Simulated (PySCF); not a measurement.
Gas-phase reaction: 4 ZnCH3 + C4H8 (trans-2-butene) ⇌ 4 Zn + 2 C4H10 (n-butane)

Energies from PySCF (xtb for GFN2), thermal terms from the rigid-rotor harmonic-oscillator model, ideal gas at 1 bar. † marks an energy on the PBE0/def2-TZVP geometry and frequencies; other levels use their own. Open shells (unrestricted): ZnCH3 (multiplicity 2); the rest are closed-shell singlets. GFN2 has no spin-polarisation term. Zn: all electrons, no relativistic terms. ZnCH3: computed as isolated molecules; such fragments, hydroxides, amides, oligomers or adducts are transient or little studied in the gas.

PBE/def2-TZVP† gives ΔH°(298 K) = -520 kJ.

### Question
What do BLYP/def2-TZVP†, GFN2-xTB, PBE0/def2-TZVP give?

### Answer
BLYP/def2-TZVP†: -551 kJ; GFN2-xTB: -593 kJ; PBE0/def2-TZVP: -524 kJ. For scale, ΔH°(298 K) is -520 kJ at this level, -556 kJ at ωB97M-V/def2-TZVP†, and runs from -598 to -363 kJ over the 18 levels computed.
